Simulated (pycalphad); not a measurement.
All values are pycalphad results on the COST 507 light-alloy database (1999) (1 atm), not direct measurements. The data set is of 1999 and partly superseded. Amounts are mole fractions of atoms.

Question: Compare equilibrium and Scheil-Gulliver solidification of Sn-5.17Zn-53.02Al (wt.%).

Answer: Both start at the liquidus, 595 °C. In full equilibrium the last liquid goes at 206 °C (range 389 K), and at 177 °C the alloy holds fcc + bct (Sn). With no diffusion in the solid (Scheil-Gulliver, steps of 2 K) the liquid lasts to an invariant point at 197 °C (range 398 K), where the last 0.15 of it freezes; the solid then holds fcc 0.83, bct (Sn) 0.15, hcp (Zn) 0.02.

```
last step ahead of the change, T (°C)  liquid left there  liquid composition there (wt.%)    solids forming below it
-------------------------------------  -----------------  -------------------------------  -------------------------
595                                                 1.00                  5.2 Zn, 53.0 Al                        fcc
201                                                 0.17                  7.2 Zn, 0.30 Al             bct (Sn) + fcc
197                                                 0.15                  7.9 Zn, 0.29 Al  bct (Sn) + fcc + hcp (Zn)
```
Solids once formed stay as they are in this model, so peritectic reactions do not proceed; the changes are located to one step.
